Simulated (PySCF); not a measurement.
Gas-phase reaction: 3 F2 + 2 O3 ⇌ 6 FO

Method: PySCF energies (xtb for GFN2) plus ideal-gas RRHO corrections (1 bar). Table values come from the NASA 1993 polynomials. After a fit of one offset per element over all species, the range-separated, M06-2X, PBE0/def2-QZVP and CCSD(T)/def2-TZVPP enthalpies, where run, lie to one side of the table for O3 (+19 kJ/mol): a fault of the table's entry, another state or a shared error of the levels is possible; this was not checked at source. † marks an energy on the PBE0/def2-TZVP geometry and frequencies; other levels use their own. MP2 and CCSD(T) freeze the core. 6-31G* has spherical d functions here. Open shells (unrestricted): FO (multiplicity 2, electronic degeneracy 4); the rest are closed-shell singlets. GFN2 has no spin-polarisation term. Spin-orbit splitting is ignored; it lowers the true energy and changes the entropy of FO. B3LYP is the form with VWN-RPA correlation. MP2 isn't extrapolated to the basis-set limit; its ΔH°(298 K) is 506.0 kJ in def2-SVP and 556.5 kJ in def2-TZVPP. CCSD(T) isn't extrapolated to the basis-set limit; its ΔH°(298 K) is 301.2 kJ in def2-SVP and 329.6 kJ in def2-TZVPP. The harmonic model lacks anharmonicity and excited electronic states, which grow with temperature; levels with a mode under 35 cm⁻¹ are left out. Strong static correlation: O3. The table's entry may be an old estimate for FO (not checked at source). Warning, large T1 diagnostic: O3 (CCSD(T)/def2-TZVPP†).

| level | ΔH°(298 K), kJ | minus table | ΔG°(1000 K), kJ |
|---|---|---|---|
| table | 369.1 | - | 152.9 |
| B3LYP/6-31G* | 223.0 | -146.1 | -0.6 |
| B3LYP/def2-TZVP† | 232.0 | -137.1 | 7.1 |
| BLYP/def2-TZVP† | 321.1 | -48.0 | 96.1 |
| CCSD(T)/def2-TZVPP† | 329.6 | -39.5 | 104.7 |
| GFN2-xTB | 990.8 | 621.7 | 776.0 |
| HF/6-31G* | -503.2 | -872.3 | -733.9 |
| HF/def2-TZVP† | -511.3 | -880.4 | -736.2 |
| M06-2X/def2-TZVP† | 225.2 | -143.9 | 0.3 |
| MP2/def2-SVP† | 506.0 | 136.9 | 281.1 |
| MP2/def2-TZVPP† | 556.5 | 187.4 | 331.6 |
| r2SCAN/def2-TZVP† | 273.7 | -95.4 | 48.8 |
